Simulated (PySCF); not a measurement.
Gas-phase reaction: 3 B2H6 + 2 N2 + 2 NH3 → 6 H2BNH2

Method: PySCF energies plus ideal-gas RRHO corrections (1 bar). † marks an energy on the PBE0/def2-TZVP geometry and frequencies; other levels use their own. 6-31G* has spherical d functions here. All species are closed-shell singlets. B3LYP is the form with VWN-RPA correlation. H2BNH2: computed as isolated molecules; such fragments, hydroxides, amides, oligomers or adducts are transient or little studied in the gas.

B3LYP/6-31G* gives ΔH°(298 K) = -567 kJ.

Q: What do LDA/def2-TZVP†, B3LYP/def2-TZVP†, M06-2X/def2-TZVP† give?

A: LDA/def2-TZVP†: -624 kJ; B3LYP/def2-TZVP†: -585 kJ; M06-2X/def2-TZVP†: -567 kJ. For scale, ΔH°(298 K) is -567 kJ at this level, -555 kJ at ωB97M-V/def2-TZVP†, and runs from -966 to -508 kJ over the 20 levels computed († marks an energy on the PBE0/def2-TZVP geometry).
